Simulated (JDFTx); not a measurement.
An input for a modified build of JDFTx (SrMg(100), linear PCM (GLSSA13), water, 2 M NaF; bohr, hartree) and the course of its log:

```
lattice \
  7.9185571745 0.0000000000 0.0000000000 \
  0.0000000000 7.9185571745 0.0000000000 \
  0.0000000000 0.0000000000 38.1724677174
coords-type Lattice
ion Mg 0.0000000000 0.0000000000 -0.1016236861 0
ion Mg 0.0000000000 0.0000000000 0.1016236861 0
ion Sr 0.5000000000 0.5000000000 0.0000000000 0
ion-species pseudo/mg_pbe_v1.4.upf
ion-species pseudo/sr_pbe_v1.upf
elec-cutoff 20 100
elec-ex-corr gga-PBE
coulomb-interaction Slab 001
coulomb-truncation-embed 0 0 0
kpoint-folding 6 6 1
elec-smearing Fermi 0.01
elec-n-bands 24
electronic-scf nIterations 100 energyDiffThreshold 1e-08
fluid LinearPCM
pcm-variant GLSSA13
fluid-solvent H2O
fluid-cation Na+ 2
fluid-anion F- 2
fluid-minimize nIterations 400 knormThreshold 1e-12
wavefunction read vac.wfns
elec-initial-eigenvals vac.eigenvals
dump-name f0.$VAR
dump End State Ecomponents EigStats BandEigs Forces ElecDensity IonicPositions Fillings Kpoints Dtot FluidDebug BoundCharge FluidDensity
```

```
[one cycle in 5 is shown, and the last three; fluid-solver lines are left out]
	FillingsUpdate:  mu: -0.114995631  nElectrons: 30.000000
SCF: Cycle:  0   F: -156.137277490114712   dF: -5.338e-04   |Residual|: 6.507e-03   |deigs|: 1.670e-04
	FillingsUpdate:  mu: -0.092956772  nElectrons: 30.000000
SCF: Cycle:  5   F: -156.139041773771737   dF: -4.010e-04   |Residual|: 1.873e-03   |deigs|: 3.560e-03
	FillingsUpdate:  mu: -0.094114355  nElectrons: 30.000000
SCF: Cycle: 10   F: -156.138998925716805   dF: -2.633e-06   |Residual|: 3.340e-03   |deigs|: 8.873e-04
	FillingsUpdate:  mu: -0.096045339  nElectrons: 30.000000
SCF: Cycle: 15   F: -156.138776885294618   dF: -4.177e-04   |Residual|: 3.618e-03   |deigs|: 3.480e-03
	FillingsUpdate:  mu: -0.080494501  nElectrons: 30.000000
SCF: Cycle: 20   F: -156.142802931912769   dF: -4.951e-03   |Residual|: 3.748e-03   |deigs|: 2.406e-02
	FillingsUpdate:  mu: -0.060217381  nElectrons: 30.000000
SCF: Cycle: 25   F: -156.147613881202460   dF: -3.506e-03   |Residual|: 7.547e-03   |deigs|: 5.240e-03
	FillingsUpdate:  mu: -0.083733583  nElectrons: 30.000000
SCF: Cycle: 30   F: -156.142120609090028   dF: +3.997e-03   |Residual|: 3.647e-03   |deigs|: 3.933e-02
	FillingsUpdate:  mu: -0.084739547  nElectrons: 30.000000
SCF: Cycle: 35   F: -156.141666721134413   dF: -2.059e-04   |Residual|: 3.809e-03   |deigs|: 9.654e-04
	FillingsUpdate:  mu: -0.054993592  nElectrons: 30.000000
SCF: Cycle: 40   F: -156.157715906001329   dF: -1.586e-03   |Residual|: 6.718e-03   |deigs|: 2.136e-03
	FillingsUpdate:  mu: -0.048332534  nElectrons: 30.000000
SCF: Cycle: 45   F: -156.153548441982963   dF: -3.200e-03   |Residual|: 9.646e-03   |deigs|: 2.390e-02
	FillingsUpdate:  mu: -0.055346084  nElectrons: 30.000000
SCF: Cycle: 50   F: -156.155499774917843   dF: -4.172e-03   |Residual|: 7.943e-03   |deigs|: 1.164e-02
	FillingsUpdate:  mu: -0.012633559  nElectrons: 30.000000
SCF: Cycle: 55   F: -156.004080833771667   dF: -3.598e-02   |Residual|: 4.547e-02   |deigs|: 6.384e-03
	FillingsUpdate:  mu: -0.073090263  nElectrons: 30.000000
SCF: Cycle: 60   F: -156.148952307027287   dF: -9.037e-04   |Residual|: 4.249e-03   |deigs|: 1.294e-03
	FillingsUpdate:  mu: -0.072341192  nElectrons: 30.000000
SCF: Cycle: 65   F: -156.148321328658682   dF: +8.769e-04   |Residual|: 3.895e-03   |deigs|: 7.836e-04
	FillingsUpdate:  mu: -0.062692119  nElectrons: 30.000000
SCF: Cycle: 70   F: -156.154851599383306   dF: +4.501e-04   |Residual|: 5.142e-03   |deigs|: 3.353e-03
	FillingsUpdate:  mu: -0.061590897  nElectrons: 30.000000
SCF: Cycle: 75   F: -156.155413316976478   dF: +2.807e-03   |Residual|: 4.504e-03   |deigs|: 7.170e-03
	FillingsUpdate:  mu: -0.055626938  nElectrons: 30.000000
SCF: Cycle: 80   F: -156.159484665524900   dF: +2.784e-03   |Residual|: 6.341e-03   |deigs|: 3.626e-03
	FillingsUpdate:  mu: -0.059835579  nElectrons: 30.000000
SCF: Cycle: 85   F: -156.157172024538824   dF: -2.107e-03   |Residual|: 5.426e-03   |deigs|: 3.558e-03
	FillingsUpdate:  mu: -0.045105636  nElectrons: 30.000000
SCF: Cycle: 90   F: -156.172819156514862   dF: +1.071e-03   |Residual|: 6.876e-03   |deigs|: 1.657e-03
	FillingsUpdate:  mu: -0.056580824  nElectrons: 30.000000
SCF: Cycle: 95   F: -156.168294992708582   dF: -1.518e-05   |Residual|: 8.368e-03   |deigs|: 5.957e-03
	FillingsUpdate:  mu: -0.051384180  nElectrons: 30.000000
SCF: Cycle: 97   F: -156.171501388122806   dF: -1.272e-05   |Residual|: 8.803e-03   |deigs|: 1.743e-03
	FillingsUpdate:  mu: -0.051049984  nElectrons: 30.000000
SCF: Cycle: 98   F: -156.174681717544985   dF: -3.180e-03   |Residual|: 1.012e-02   |deigs|: 1.449e-03
	FillingsUpdate:  mu: -0.050419397  nElectrons: 30.000000
SCF: Cycle: 99   F: -156.169555603670204   dF: +5.126e-03   |Residual|: 8.081e-03   |deigs|: 2.136e-03
SCF: None of the convergence criteria satisfied after 100 iterations.
IonicMinimize: Iter:   0  F: -156.169555603670204  |grad|_K:  0.000e+00
IonicMinimize: Converged (|grad|_K<1.000000e-04).
```

This run gave no converged result. The electronic loop ended without meeting its threshold, so the last energy, levels and forces aren't results.
